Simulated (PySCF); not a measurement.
Gas-phase reaction: 2 Sn(OH)2 + O + 2 C = 2 SnO2 + CH3CHO (ethanal)

Computed with PySCF (xtb for GFN2) and rigid-rotor harmonic-oscillator thermochemistry at 1 bar. † marks an energy on the PBE0/def2-TZVP geometry and frequencies; other levels use their own. Open shells (unrestricted): O (multiplicity 3, electronic degeneracy 9), C (multiplicity 3, electronic degeneracy 9); the rest are closed-shell singlets. GFN2 has no spin-polarisation term. Spin-orbit splitting is ignored; it lowers the true energy and changes the entropy of O, C. B3LYP is the form with VWN-RPA correlation. Sn: scalar-relativistic def2 core potential, no spin-orbit coupling. Sn(OH)2, SnO2: computed as isolated molecules; such fragments, hydroxides, amides, oligomers or adducts are transient or little studied in the gas. The harmonic model lacks anharmonicity and excited electronic states, which grow with temperature; levels with a mode under 35 cm⁻¹ are left out. Internal rotation in Sn(OH)2, CH3CHO (ethanal) is treated as a harmonic vibration of one conformer, which makes the entropy rough.

```tsv
level	ΔE electronic, kJ	ΔH°(298 K), kJ	ΔS°(298 K), J/K	ΔG°(1400 K), kJ
B3LYP/def2-TZVP†	-1027	-1001	-294	-554
GFN2-xTB	-1796	-1765	-295	-1311
HF/def2-TZVP†	-266	-240	-294	207
PBE/def2-SVP	-1220	-1196	-290	-757
PBE0/def2-QZVP†	-1044	-1018	-294	-571
PBE0/def2-SVP†	-1022	-996	-294	-549
ωB97M-V/def2-TZVP†	-991	-965	-294	-517
ωB97X-V/def2-TZVP†	-1012	-986	-294	-539
```
ΔH° is lowest at GFN2-xTB and highest at HF/def2-TZVP†. No reference value is set beside these.
